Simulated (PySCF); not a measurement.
Gas-phase reaction: trisilylamine ⇌ HSiNH₂ + 6 H + 2 Si

Method: PySCF energies plus ideal-gas RRHO corrections (1 bar). † marks an energy on the PBE0/def2-TZVP geometry and frequencies; other levels use their own. MP2 freezes the core. 6-31G* has spherical d functions here. Open shells (unrestricted): H (multiplicity 2), Si (multiplicity 3, electronic degeneracy 9); the rest are closed-shell singlets. Spin-orbit splitting is ignored; it lowers the true energy and changes the entropy of Si. B3LYP is the form with VWN-RPA correlation. HSiNH₂: computed as isolated molecules; such fragments, hydroxides, amides, oligomers or adducts are transient or little studied in the gas. MP2 isn't extrapolated to the basis-set limit; its ΔH°(298 K) is 2227.8 kJ in def2-SVP and 2341.7 kJ in def2-TZVPP. The harmonic model lacks anharmonicity and excited electronic states, which grow with temperature; levels with a mode under 35 cm⁻¹ are left out. Internal rotation in trisilylamine, HSiNH₂ is treated as a harmonic vibration of one conformer, which makes the entropy rough.

```json
[
 {"level": "B3LYP/def2-TZVP†", "ΔE electronic, kJ": "2452", "ΔH°(298 K), kJ": "2361", "ΔS°(298 K), J/K": "904", "ΔG°(1600 K), kJ": "856"},
 {"level": "HF/6-31G*", "ΔE electronic, kJ": "1966", "ΔH°(298 K), kJ": "1864", "ΔS°(298 K), J/K": "915", "ΔG°(1600 K), kJ": "333"},
 {"level": "M06-2X/def2-TZVP†", "ΔE electronic, kJ": "2491", "ΔH°(298 K), kJ": "2400", "ΔS°(298 K), J/K": "904", "ΔG°(1600 K), kJ": "895"},
 {"level": "MP2/def2-SVP†", "ΔE electronic, kJ": "2319", "ΔH°(298 K), kJ": "2228", "ΔS°(298 K), J/K": "904", "ΔG°(1600 K), kJ": "723"},
 {"level": "PBE/def2-SVP", "ΔE electronic, kJ": "2376", "ΔH°(298 K), kJ": "2288", "ΔS°(298 K), J/K": "894", "ΔG°(1600 K), kJ": "803"},
 {"level": "PBE/def2-TZVP†", "ΔE electronic, kJ": "2394", "ΔH°(298 K), kJ": "2303", "ΔS°(298 K), J/K": "904", "ΔG°(1600 K), kJ": "798"},
 {"level": "PBE0/def2-TZVP", "ΔE electronic, kJ": "2428", "ΔH°(298 K), kJ": "2337", "ΔS°(298 K), J/K": "904", "ΔG°(1600 K), kJ": "832"},
 {"level": "r2SCAN/def2-TZVP†", "ΔE electronic, kJ": "2491", "ΔH°(298 K), kJ": "2400", "ΔS°(298 K), J/K": "904", "ΔG°(1600 K), kJ": "895"},
 {"level": "ωB97M-V/def2-TZVP†", "ΔE electronic, kJ": "2495", "ΔH°(298 K), kJ": "2404", "ΔS°(298 K), J/K": "904", "ΔG°(1600 K), kJ": "899"},
 {"level": "ωB97X-V/def2-TZVP†", "ΔE electronic, kJ": "2531", "ΔH°(298 K), kJ": "2440", "ΔS°(298 K), J/K": "904", "ΔG°(1600 K), kJ": "935"}
]
```
ΔH° is lowest at HF/6-31G* and highest at ωB97X-V/def2-TZVP†. No reference value is set beside these.
